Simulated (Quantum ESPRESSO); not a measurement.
Quantum ESPRESSO 7.5, DFT, PBE, plane waves, SSSP 1.1.2 efficiency PBE: fcc Al with 1 Cu on Al sites, atoms displaced (Al7Cu), unrelaxed at the host's lattice constant, 8 atoms. Basis and mesh were picked for this test and aren't claimed converged.

| Item | Value |
|---|---|
| cell | 5.73, 5.73, 5.73 Å; 60, 60, 60° |
| distance to the nearest atom | 2.62 to 2.75 Å |
| task | scf |
| k mesh | 4×4×4 |
| ecutwfc | 45 Ry |
| ecutrho | 360 Ry |
| occupations | smearing |
| smearing | mv |
| degauss | 0.02 Ry |
| conv_thr | 8e-09 Ry |
| tprnfor | true |
| tstress | false |
| k-point pools (-nk) | 8 |
| diagonalization | david (default) |
| k-points computed | 36 |
| bands | 24 |
| electrons | 40 |
| G-vectors of the density | 103619 |
| FFT grid | 72×72×72 |

Settings of this run: mixing_mode = TF, mixing_beta = 0.2, mixing_ndim = 8; 8 ranks.

```tsv
SCF iteration	band solver's avg # of iterations (first pass)	estimated scf accuracy (Ry)
1	3.5	0.24137532
2	1.0	0.16450769
3	1.0	0.08543782
4	2.0	0.03318373
5	2.4	0.03295880
6	1.1	0.02149526
7	1.6	0.05027034
8	4.3	0.08188632
9	2.1	0.01826911
10	1.0	0.01193659
11	1.1	0.00601733
12	1.8	0.00684805
13	1.2	0.00181679
14	3.4	0.00162785
15	1.0	0.00129673
16	1.6	0.00127298
17	1.1	0.00107604
18	1.0	0.00051653
19	2.8	0.00008701
20	2.1	0.00004566
21	2.1	0.00001511
22	3.2	0.00007890
23	2.1	0.00002796
24	2.0	0.00001400
25	1.1	0.00000478
26	4.1	0.00000415
27	1.9	0.00000038
28	4.1	0.00000076
29	2.0	0.00000006
30	3.2	0.00000001
31	4.8	0.00000007
32	3.7	5.4E-09
```

It converged after 32 SCF iterations.

Q: The cycle is slow. Which setting should be changed?

A: One answer among several that fit: mixing_beta = 0.4 (13 SCF iterations) or mixing_beta = 0.7 (15 SCF iterations) or mixing_mode = plain (16 SCF iterations), all else kept. The other changes of this size gave: mixing_beta = 1 (18); mixing_mode = local-TF (18); mixing_beta = 0.1 (22). The first change moves the result by: energy equal as printed, forces (largest component) 2.3 meV/Å. Counts are of single runs.
